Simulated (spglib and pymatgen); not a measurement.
```cif
data_Ca3F18Fe3
_chemical_formula_sum 'Ca3 Fe3 F18'
_space_group_name_H-M_alt 'R-3 :H'
_space_group_IT_number 148
_space_group_name_Hall '-R 3'
_cell_length_a 5.24862
_cell_length_b 5.24862
_cell_length_c 14.19950
_cell_angle_alpha 90.000
_cell_angle_beta 90.000
_cell_angle_gamma 120.000
loop_
_atom_site_label
_atom_site_type_symbol
_atom_site_symmetry_multiplicity
_atom_site_Wyckoff_symbol
_atom_site_fract_x
_atom_site_fract_y
_atom_site_fract_z
_atom_site_occupancy
Ca1 Ca 3 b 0.00000 0.00000 0.50000 1
Fe1 Fe 3 a 0.00000 0.00000 0.00000 1
F1 F 18 f 0.00937 0.28958 0.07507 1
```

Task: Describe the stacking of atomic layers parallel to (001) and the surface mesh of an ideal cut.

Result: Surface mesh 5.249 Å × 5.249 Å, angle 120.0°, area 23.86 Å². The stacking repeats (up to a lateral shift) every 4.733 Å. Layers (atoms within 0.1 Å grouped), per mesh:

| layer | height (Å) | atoms | gap to next (Å) |
|---|---|---|---|
| 1 | 0.00 | Ca | 1.30 |
| 2 | 1.30 | F3 | 1.07 |
| 3 | 2.37 | Fe | 1.07 |
| 4 | 3.43 | F3 | 1.30 |

Coordinates from mp-1404740 of the Materials Project (computed, not measured). Worked out with spglib and pymatgen to 0.01 Å.
